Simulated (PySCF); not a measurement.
Gas-phase reaction: 2 GaNH₂ + 2 NH₃ → Ga₂H₆ + 4 NH

Computed with PySCF and rigid-rotor harmonic-oscillator thermochemistry at 1 bar. † marks an energy on the PBE0/def2-TZVP geometry and frequencies; other levels use their own. MP2 and CCSD(T) freeze the core. Open shells (unrestricted): NH (multiplicity 3); the rest are closed-shell singlets. Ga: all electrons, no relativistic terms. GaNH₂, Ga₂H₆: computed as isolated molecules; such fragments, hydroxides, amides, oligomers or adducts are transient or little studied in the gas. MP2 isn't extrapolated to the basis-set limit. CCSD(T) isn't extrapolated to the basis-set limit.

```tsv
level	ΔH°(298 K), kJ
BLYP/def2-TZVP†	…
CCSD(T)/def2-SVP†	1331
CCSD(T)/def2-TZVPP†	…
HF/def2-TZVP†	…
M06-2X/def2-TZVP†	1502
MP2/def2-TZVPP†	1522
PBE/def2-TZVP†	…
PBE0/def2-SVP†	1433
PBE0/def2-TZVP	1451
LDA/def2-TZVP†	1772
ωB97X-V/def2-TZVP†	1457
```

Complete the blanks.


- BLYP/def2-TZVP†, ΔH°(298 K), kJ: 1523
- CCSD(T)/def2-TZVPP†, ΔH°(298 K), kJ: 1407
- HF/def2-TZVP†, ΔH°(298 K), kJ: 819
- PBE/def2-TZVP†, ΔH°(298 K), kJ: 1543
